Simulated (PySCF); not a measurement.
Gas-phase reaction: 3 CH3Cl ⇌ 3 HCl + C3H6 (cyclic)

Method: PySCF energies (xtb for GFN2) plus ideal-gas RRHO corrections (1 bar). The comparison is the NASA 1993 polynomial table, which mixes measured and estimated data. † marks an energy on the PBE0/def2-TZVP geometry and frequencies; other levels use their own. CCSD(T) freezes the core. All species are closed-shell singlets. B3LYP is the form with VWN-RPA correlation. CCSD(T) isn't extrapolated to the basis-set limit.

```tsv
level	ΔH°(298 K), kJ
table	22.3
B3LYP/def2-TZVP†	___
CCSD(T)/def2-SVP†	-8.8
CCSD(T)/def2-TZVPP†	___
GFN2-xTB	38.6
M06-2X/def2-TZVP†	32.4
PBE0/def2-TZVP	___
```

Q: What belongs in the gaps?

A: 
- B3LYP/def2-TZVP†, ΔH°(298 K), kJ: 37.2
- CCSD(T)/def2-TZVPP†, ΔH°(298 K), kJ: 16.7
- PBE0/def2-TZVP, ΔH°(298 K), kJ: 32.4
